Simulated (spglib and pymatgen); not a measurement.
Space group P-62m (No. 189); a = b = 7.467 Å, c = 4.012 Å, α = β = 90.00°, γ = 120.00°

```tsv
atom	site	symmetry	x	y	z
Dy	3g	m2m	0.4057	0.4057	0.5000
Sn	3f	m2m	0.0000	0.2588	0.0000
Pt	2c	-6..	0.3333	0.6667	0.0000
Pt	1b	-62m	0.0000	0.0000	0.5000
```

Task: Which reflections appear in the electron diffraction pattern down [010]?

Result: one of each Friedel pair, out to 0.77 1/Å (kinematic intensities, thin crystal, no double diffraction; above 0.5 % of the strongest):

| hkl | g (1/Å) | d (Å) | I (%) |
|---|---|---|---|
| 001 | 0.249 | 4.012 | 1.1 |
| 101 | 0.293 | 3.409 | 0.9 |
| 1 0 -1 | 0.293 | 3.409 | 0.9 |
| 200 | 0.309 | 3.233 | 2.0 |
| 201 | 0.397 | 2.518 | 41 |
| 2 0 -1 | 0.397 | 2.518 | 41 |
| 300 | 0.464 | 2.156 | 48 |
| 002 | 0.498 | 2.006 | 100 |
| 301 | 0.527 | 1.899 | 0.8 |
| 3 0 -1 | 0.527 | 1.899 | 0.8 |
| 202 | 0.587 | 1.705 | 0.8 |
| 2 0 -2 | 0.587 | 1.705 | 0.8 |
| 400 | 0.619 | 1.617 | 3.8 |
| 302 | 0.681 | 1.468 | 25 |
| 3 0 -2 | 0.681 | 1.468 | 25 |
| 500 | 0.773 | 1.293 | 6.4 |

The structure is the DFT-relaxed one (GGA, GGA+U or r2SCAN) of Materials Project entry mp-1078760. By spglib and pymatgen, symprec 0.01 Å.
